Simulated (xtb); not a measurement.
H$_{4}$Si$_{2}$, triplet, geometry from GFN2-xTB (a higher spin typed on purpose: for a closed-shell molecule this is an excited state), atoms displaced at random by about 0.02 Å a coordinate; GFN2-xTB (xtb 6.7.1).

Here is a job for xtb.
```
$ xtb mol.xyz --gfn 2 --uhf 2 --opt loose --json

# file mol.xyz
6

Si    -1.11549925     0.01043687    -0.26829311
Si     1.09604253     0.03894673     0.31510505
H     -1.93180768     1.03351950     0.28610344
H     -1.81495863    -1.30123965    -0.21616585
H      1.90821273    -1.04533942    -0.18576960
H      1.79057532     1.29404595     0.08476826
```

Problem. Write the output that xtb gives for this input, abridged.

Solution. 
```
   ID    Z sym.   atoms
    1   14 Si     1, 2
    2    1 H      3-6

           -------------------------------------------------
          |                Calculation Setup                |
           -------------------------------------------------

           -------------------------------------------------
          |                 G F N 2 - x T B                 |
           -------------------------------------------------

          ...................................................
          :                      SETUP                      :
          :.................................................:
          :  # basis functions                  24          :
          :  # atomic orbitals                  22          :
          :  # shells                           10          :
          :  # electrons                        12          :
          :  max. iterations                   250          :
          :  Hamiltonian                  GFN2-xTB          :
          :  restarted?                      false          :
          :  GBSA solvation                  false          :
          :  PC potential                    false          :
          :  electronic temp.          300.0000000     K    :
          :  accuracy                    1.0000000          :
          :  -> integral cutoff          0.2500000E+02      :
          :  -> integral neglect         0.1000000E-07      :
          :  -> SCF convergence          0.1000000E-05 Eh   :
          :  -> wf. convergence          0.1000000E-03 e    :
          :  Broyden damping             0.4000000          :
          :  net charge                          0          :
          :  unpaired electrons                  2          :
          ...................................................

 iter      E             dE          RMSdq      gap      omega  full diag
   1     -5.3907394 -0.539074E+01  0.496E+00    1.85       0.0  T
   2     -5.4126134 -0.218740E-01  0.332E+00    1.75       1.0  T
   3     -5.4134721 -0.858733E-03  0.173E+00    1.70       1.0  T
   4     -5.4136133 -0.141208E-03  0.347E-01    1.68       1.0  T
   5     -5.4136172 -0.390730E-05  0.784E-02    1.68       1.0  T
   6     -5.4136192 -0.191265E-05  0.351E-02    1.68       1.2  T
   7     -5.4136193 -0.154241E-06  0.163E-02    1.68       2.5  T
   8     -5.4136194 -0.886478E-07  0.219E-03    1.68      18.6  T
   9     -5.4136194 -0.420495E-09  0.107E-03    1.68      38.1  T
  10     -5.4136194 -0.294524E-09  0.332E-04    1.68     122.9  T
  11     -5.4136194 -0.330553E-10  0.872E-05    1.68     468.0  T

   *** convergence criteria satisfied after 11 iterations ***

 transition dipole moment (au) for excitation:           6           7
     X       Y       Z
   1.9512  -0.0295   0.8644  total (au/Debye):    2.134   5.425
 dE (eV)             :    1.262
 oscillator strength :  0.19924E+00

         :::::::::::::::::::::::::::::::::::::::::::::::::::::
         ::                     SUMMARY                     ::
         :::::::::::::::::::::::::::::::::::::::::::::::::::::
         :: total energy              -5.363423262516 Eh    ::
         :: gradient norm              0.030873029656 Eh/a0 ::
         :: HOMO-LUMO gap              1.682446116810 eV    ::
         ::.................................................::
         :: SCC energy                -5.413618976278 Eh    ::
         :: -> isotropic ES            0.006519285350 Eh    ::
         :: -> anisotropic ES         -0.000141297504 Eh    ::
         :: -> anisotropic XC          0.003853689795 Eh    ::
         :: -> dispersion             -0.003601049139 Eh    ::
         :: repulsion energy           0.050195713762 Eh    ::
         :: add. restraining           0.000000000000 Eh    ::
         :: total charge              -0.000000000000 e     ::
         :::::::::::::::::::::::::::::::::::::::::::::::::::::

      -----------------------------------------------------------
     |                   =====================                   |
     |                        A N C O P T                        |
     |                   =====================                   |
     |               Approximate Normal Coordinate               |
     |                Rational Function Optimizer                |
      -----------------------------------------------------------
      -----------------------------------------------------------
     |                   =====================                   |
     |                        A N C O P T                        |
     |                   =====================                   |
     |               Approximate Normal Coordinate               |
     |                Rational Function Optimizer                |
      -----------------------------------------------------------

          ...................................................
          :                      SETUP                      :
          :.................................................:
          :   optimization level             loose          :
          :   max. optcycles                   200          :
          :   ANC micro-cycles                  20          :
          :   degrees of freedom                12          :
          :.................................................:
          :   RF solver                   davidson          :
          :   write xtbopt.log                true          :
          :   linear?                        false          :
          :   energy convergence         0.5000000E-04 Eh   :
          :   grad. convergence          0.4000000E-02 Eh/α :
          :   maxmium RF displ.          1.0000000          :
          :   Hlow (freq-cutoff)         0.1000000E-01      :
          :   Hmax (freq-cutoff)         5.0000000          :
          :   S6 in model hess.         20.0000000          :
          ...................................................

generating ANC from exact Hessian ...
[...]
 * total energy  :    -5.3634233 Eh     change       -0.1996625E-11 Eh
 * total energy  :    -5.3643672 Eh     change       -0.9439733E-03 Eh
 * total energy  :    -5.3644063 Eh     change       -0.3905047E-04 Eh
 * total energy  :    -5.3644861 Eh     change       -0.7984143E-04 Eh
 * total energy  :    -5.3644650 Eh     change        0.2108670E-04 Eh
 * total energy  :    -5.3644904 Eh     change       -0.2531767E-04 Eh
   *** GEOMETRY OPTIMIZATION CONVERGED AFTER 6 ITERATIONS ***
[...]
          :  Broyden damping             0.4000000          :
          :  net charge                          0          :
          :  unpaired electrons                  2          :
          ...................................................

 iter      E             dE          RMSdq      gap      omega  full diag
   1     -5.4107699 -0.541077E+01  0.552E-05    1.67       0.0  T
   2     -5.4107699 -0.246914E-12  0.339E-05    1.67    1205.6  T
   3     -5.4107699  0.146549E-12  0.219E-05    1.67    1866.4  T

   *** convergence criteria satisfied after 3 iterations ***

 transition dipole moment (au) for excitation:           6           7
     X       Y       Z
  -1.9312   0.0290  -0.8870  total (au/Debye):    2.125   5.402
 dE (eV)             :    1.284
 oscillator strength :  0.20094E+00

         :::::::::::::::::::::::::::::::::::::::::::::::::::::
         ::                     SUMMARY                     ::
         :::::::::::::::::::::::::::::::::::::::::::::::::::::
         :: total energy              -5.364490358745 Eh    ::
         :: gradient norm              0.000965049701 Eh/a0 ::
         :: HOMO-LUMO gap              1.667272742342 eV    ::
         ::.................................................::
         :: SCC energy                -5.410769428205 Eh    ::
         :: -> isotropic ES            0.006668255234 Eh    ::
         :: -> anisotropic ES         -0.000203404901 Eh    ::
         :: -> anisotropic XC          0.003932307271 Eh    ::
         :: -> dispersion             -0.003634065763 Eh    ::
         :: repulsion energy           0.046279069460 Eh    ::
         :: add. restraining           0.000000000000 Eh    ::
         :: total charge               0.000000000000 e     ::
         :::::::::::::::::::::::::::::::::::::::::::::::::::::

           -------------------------------------------------
          |                Property Printout                |
           -------------------------------------------------

    * Orbital Energies and Occupations

         #    Occupation            Energy/Eh            Energy/eV
      -------------------------------------------------------------
         1        2.0000           -0.7109036             -19.3447
         2        2.0000           -0.5960850             -16.2203
         3        2.0000           -0.4193987             -11.4124
         4        2.0000           -0.4132336             -11.2447
         5        2.0000           -0.3714105             -10.1066
         6        1.0000           -0.2967142              -8.0740
         7        1.0000           -0.2495343              -6.7902 (HOMO)
         8                         -0.1882631              -5.1229 (LUMO)
         9                         -0.1691448              -4.6027
        10                         -0.1370034              -3.7281
        11                         -0.1313835              -3.5751
        12                         -0.1265995              -3.4449
        13                         -0.0681195              -1.8536
        14                         -0.0661406              -1.7998
        15                         -0.0496916              -1.3522
        16                         -0.0076338              -0.2077
        17                          0.0307777               0.8375
        18                          0.5057026              13.7609
       ...                                ...                  ...
        22                          0.8744754              23.7957
      -------------------------------------------------------------
                  HL-Gap            0.0612711 Eh            1.6673 eV
             Fermi-level           -0.2764805 Eh           -7.5234 eV

     #   Z          covCN         q      C6AA      α(0)
     1  14 Si       2.789     0.236   186.462    29.980
     2  14 Si       2.789     0.235   186.483    29.981
     3   1 H        0.918    -0.119     6.281     3.920
     4   1 H        0.918    -0.117     6.194     3.892
     5   1 H        0.918    -0.116     6.176     3.887
     6   1 H        0.918    -0.119     6.280     3.919

 Mol. C6AA /au·bohr⁶  :       1368.126314
 Mol. C8AA /au·bohr⁸  :      69920.855176
 Mol. α(0) /au        :         75.579495

Wiberg/Mayer (AO) data.
largest (>0.10) Wiberg bond orders for each atom

 ---------------------------------------------------------------------------
     #   Z sym  total        # sym  WBO       # sym  WBO       # sym  WBO
 ---------------------------------------------------------------------------
     1  14 Si   2.991 --     2 Si   1.111     3 H    0.891     4 H    0.891
     2  14 Si   2.991 --     1 Si   1.111     6 H    0.891     5 H    0.891
     3   1 H    0.985 --     1 Si   0.891
     4   1 H    0.986 --     1 Si   0.891
     5   1 H    0.986 --     2 Si   0.891
     6   1 H    0.985 --     2 Si   0.891
 ---------------------------------------------------------------------------

Topologies differ in total number of bonds
Writing topology from bond orders to xtbtopo.mol

molecular dipole:
                 x           y           z       tot (Debye)
 q only:       -0.000       0.008      -0.000
   full:        0.001      -0.013      -0.003       0.034
molecular quadrupole (traceless):
                xx          xy          yy          xz          yz          zz
 q only:       -2.712      -0.323      -0.455       1.117      -0.539       3.167
  q+dip:       -2.072      -0.103       0.831      -0.488      -0.100       1.241
   full:       -3.297      -0.067       1.414      -1.370      -0.164       1.883

optimized geometry written to: xtbopt.xyz

           -------------------------------------------------
          | TOTAL ENERGY               -5.364490358745 Eh   |
          | GRADIENT NORM               0.000965049701 Eh/α |
          | HOMO-LUMO GAP               1.667272742342 eV   |
           -------------------------------------------------

normal termination of xtb
```
